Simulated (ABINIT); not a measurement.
An input for ABINIT 10.8.3 (BP (F-43m)):

```
acell 3*1.0 Angstrom
rprim 
  0.000000000000 2.269000000000 2.269000000000
  2.269000000000 0.000000000000 2.269000000000
  2.269000000000 2.269000000000 0.000000000000
ntypat 2
znucl 5 15
natom 2
typat 1 2
xred 
  0.000000000000 0.000000000000 0.000000000000
  0.250000000000 0.250000000000 0.250000000000
pp_dirpath "pseudos"
pseudos "B.upf, P.upf"
ecut 34
ngkpt 6 6 6
nshiftk 1
shiftk 0 0 0
kptopt 1
chksymbreak 0
istwfk *1
occopt 1
irdwfk 1
optdriver 4
nband 116
gwcalctyp 10
ecutsigx 34
symsigma 1
nkptgw 16
kptgw 
  0.0000000000 0.0000000000 0.0000000000
  0.1666666667 0.0000000000 0.0000000000
  0.3333333333 0.0000000000 0.0000000000
  0.5000000000 0.0000000000 0.0000000000
  0.1666666667 0.1666666667 0.0000000000
  0.3333333333 0.1666666667 0.0000000000
  0.5000000000 0.1666666667 0.0000000000
  -0.3333333333 0.1666666667 0.0000000000
  -0.1666666667 0.1666666667 0.0000000000
  0.3333333333 0.3333333333 0.0000000000
  0.5000000000 0.3333333333 0.0000000000
  -0.3333333333 0.3333333333 0.0000000000
  0.5000000000 0.5000000000 0.0000000000
  0.5000000000 0.3333333333 0.1666666667
  -0.3333333333 0.3333333333 0.1666666667
  -0.3333333333 0.5000000000 0.1666666667
bdgw 
  1 8
  1 8
  1 8
  1 8
  1 8
  1 8
  1 8
  1 8
  1 8
  1 8
  1 8
  1 8
  1 8
  1 8
  1 8
  1 8
ecuteps 9
irdscr 1
ppmodel 1
irdqps 1
indata_prefix "in"
outdata_prefix "out"
tmpdata_prefix "tmp"
```

```sh
OMP_NUM_THREADS=1 mpirun -n 4 abinit run.abi > log
```

**Question.** Estimate wall time and host memory on 4 MPI ranks of Arm Neoverse V1, shared host.

It took 8.2 min; on shared hardware allow 4.1 min to 16 min. Peak host memory was 0.97 GiB.

[Paths, hosts, dates, memory and timing lines, banners, echoed tables and standing remarks are left out of the program output.]

[Logs are printed without paths, hosts, clocks, repeated set-up lines and the standing remarks that a program may print on its own settings, such as how far it seeks lower states.]

[Runs of the session that timed out or met a known fault of the program may be left out.]

[Hosts, paths, dates, database ids (printed as entryN), source tags and the programs' standing remarks are cut or masked in the printed files.]

[G0W0 gaps are taken among the corrected bands and points alone; a level outside them can change the order at an edge.]

[Where the unnamed code stands beside ABINIT at settings called matched, ABINIT's density can come from a denser mesh and the files from another edition; pairs whose starting gaps differed by over 0.03 eV were left out, so agreement reads better than it is.]
